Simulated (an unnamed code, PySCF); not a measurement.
Reaction (SMILES): C[Si](C)(F)F + 4 [H][H] (H2) → 2 C (CH4) + 2 F (HF) + [SiH4] (SiH4)
Geometries: B3LYP-D3(BJ)/def2-TZVP minima from the unnamed code. Frequencies are from the unnamed code or PySCF.

Quantity: energy of full hydrogenation (0 K, with B3LYP-D3(BJ) harmonic zero-point energies), in eV. Correlated levels leave the core frozen unless marked. No spin-orbit coupling. Non-relativistic. Basis-set limits of correlation are two-point, X^-3; Hartree-Fock from the larger set. The bracket is a focal-point correction in the basis named.

```json
[
 {"level": "PBE/def2-TZVPD", "program": "unnamed code", "energy of full hydrogenation (eV)": "2.50", "minus last row": "-0.33"},
 {"level": "B2GP-PLYP-D4/def2-TZVPD", "program": "unnamed code + dftd4", "energy of full hydrogenation (eV)": "2.81", "minus last row": "-0.02"},
 {"level": "SCS-MP2/cc-pV(T+d)Z", "program": "unnamed code", "energy of full hydrogenation (eV)": "2.78", "minus last row": "-0.05"},
 {"level": "CCSD/STO-3G", "program": "unnamed code", "energy of full hydrogenation (eV)": "1.84", "minus last row": "-0.99"},
 {"level": "CCSD/cc-pV(T+d)Z", "program": "unnamed code", "energy of full hydrogenation (eV)": "2.62", "minus last row": "-0.21"},
 {"level": "CCSD(T)/6-31G*", "program": "unnamed code", "energy of full hydrogenation (eV)": "3.66", "minus last row": "0.83"},
 {"level": "CCSD(T)/aug-cc-pV(D+d)Z", "program": "unnamed code", "energy of full hydrogenation (eV)": "2.12", "minus last row": "-0.71"},
 {"level": "RI-MP2/CBS(aug-cc-pV(T+d)Z,aug-cc-pV(Q+d)Z)+[CCSD(T)-MP2]/aug-cc-pV(D+d)Z", "program": "unnamed code", "energy of full hydrogenation (eV)": "2.77", "minus last row": "-0.06"},
 {"level": "RI-MP2/CBS(cc-pV(T+d)Z,cc-pV(Q+d)Z)+[CCSD(T)-MP2]/cc-pV(T+d)Z", "program": "unnamed code", "energy of full hydrogenation (eV)": "2.77", "minus last row": "-0.06"},
 {"level": "CCSD(T)/CBS(cc-pV(T+d)Z,cc-pV(Q+d)Z)", "program": "unnamed code", "energy of full hydrogenation (eV)": "2.83", "minus last row": "0.00"}
]
```
